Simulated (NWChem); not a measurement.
Isomers of C2H5FOSi, each optimised at B3LYP/6-31G* with NWChem, gas phase unless a solvent is named. Flexible species stand in one conformer each, which need not be the lowest. Pople sets run with spherical d functions. Relative energies count from the lowest isomer at each level and are electronic, without zero-point energy, on those geometries. Shieldings are non-relativistic GIAO values without spin-orbit effects.

A: O=C[C@H](F)[SiH3]
B: O=C[SiH2]CF
C: F/C=C/[SiH2]O
D: [SiH2](OC=C)F

| quantity | A | B | C | D |
|---|---|---|---|---|
| relative energy, PBE/def2-TZVP (kcal/mol) | 65.1 | 70.0 | 31.6 | 0.0 |
| dipole (D), B3LYP/6-31G* | 1.25 | 2.56 | 1.42 | 1.40 |
| orbital gap (eV), B3LYP/6-31G* | 6.15 | 5.02 | 6.99 | 7.24 |
| SMD solvation free energy in toluene, B3LYP/6-31G* (kcal/mol) | -3.2 | -2.8 | -2.7 | -2.0 |
| 29Si shift against tetramethylsilane, B3LYP/6-31G* (ppm) | -38.1 | -42.4 | -4.4 | -6.5 |
